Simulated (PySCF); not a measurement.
Gas-phase reaction: GaH₃ + 2 GaCl₃ ⇌ 3 H + 3 GaCl₂

Method: PySCF energies plus ideal-gas RRHO corrections (1 bar). † marks an energy on the PBE0/def2-TZVP geometry and frequencies; other levels use their own. CCSD(T) freezes the core. 6-31G* has spherical d functions here. Open shells (unrestricted): H (multiplicity 2), GaCl₂ (multiplicity 2); the rest are closed-shell singlets. B3LYP is the form with VWN-RPA correlation. Ga: all electrons, no relativistic terms. GaH₃, GaCl₂: computed as isolated molecules; such fragments, hydroxides, amides, oligomers or adducts are transient or little studied in the gas. CCSD(T) isn't extrapolated to the basis-set limit; its ΔH°(298 K) is 931.3 kJ in def2-SVP and 951.9 kJ in def2-TZVPP. The harmonic model lacks anharmonicity and excited electronic states, which grow with temperature; levels with a mode under 35 cm⁻¹ are left out. Soft modes under 120 cm⁻¹ make the harmonic entropy rough for GaCl₂.

```tsv
level	ΔE electronic, kJ	ΔH°(298 K), kJ	ΔS°(298 K), J/K	ΔG°(2500 K), kJ
B3LYP/def2-TZVP†	931	891	382	-102
CCSD(T)/def2-SVP†	971	931	382	-61
HF/6-31G*	728	687	382	-310
PBE0/def2-QZVP†	925	885	382	-108
ωB97X-V/def2-TZVP†	993	953	382	-39
```
ΔH° is lowest at HF/6-31G* and highest at ωB97X-V/def2-TZVP†. No reference value is set beside these.
